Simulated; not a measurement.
DFT, PBE, plane waves, the program's default PAW files: diamond-structure Si, atoms displaced (Si64), 64 atoms. Basis and mesh were picked for this test and aren't claimed converged.

cell: 10.86, 10.86, 10.86 Å; 90, 90, 90°
distance to the nearest atom: 2.25 to 2.37 Å
task: md
k mesh: 2×2×2
hamiltonian.xc: pbe
kind of files: paw
scf.occupations.method: fixed
output.forces: true
md.timestep: 1 fs
md.n_steps: 12
md.ensemble: nve
md.temperature: 600 K
md.initial_velocities: maxwell_boltzmann
md.seed: 7
accuracy: medium (default)
basis.precision: auto (default)
basis.xc_grid: 2 (default)
scf.eigensolver.kind: auto (default)
scf.mixing.algorithm: auto (default)
scf.mixing.preconditioner: auto (default)
scf.convergence.dr2_threshold: 6.4e-08 (default)
scf.lower_state_search: light (default)
k-points after symmetry: 8
bands at the start: 192
electrons: 256
plane waves at Γ: 25173
cutoff (eV): 420
FFT grid: 75×75×75
symmetry operations: 1

Machine: one whole node with four NVIDIA GB200 cards and two Grace (Neoverse V2) sockets of 72 cores, of which 136 in all may be used; each card has its host threads on the socket beside it.

Times are medians of repeated runs, from launch to exit, start-up of the cards included. No other job ran on the node; its own services took about 4 cores, and under one core (or 1.5 %) of those that a run was pinned to. Unless noted, each process is bound to its own block of adjacent cores. The build: release build for Arm (Neoverse V2), with CUDA, one process with threads; another build can shift the numbers. Scratch files lie in a memory file system.

Many jobs like this one are to be run. Ways to fill the node:
- 4 copies of 1 card, 32 host threads
- 4 cards, 128 host threads
- 2 copies of 2 cards, 64 host threads
- 136 CPU threads, no card

Task: Which way finishes the most jobs an hour?

Result: 4 copies of 1 card, 32 host threads: 1900 jobs an hour. At the low end 136 CPU threads, no card gives 150. Alone on the node a one-card run takes 5.0 s, beside three others 7.7 s; the program's phases hold 3.2 s and 3.4 s of these, launch, set-up ahead of the first cycle and exit 0.99 s and 2.5 s (of the first copy).

```
way                                   time till all copies end  in the phases  jobs an hour
------------------------------------  ------------------------  -------------  ------------
4 copies of 1 card, 32 host threads                      7.7 s          3.4 s          1900
2 copies of 2 cards, 64 host threads                     6.5 s          2.3 s          1100
4 cards, 128 host threads                                7.6 s          2.3 s           480
136 CPU threads, no card                                  24 s           21 s           150
```

Keys are those of the program.
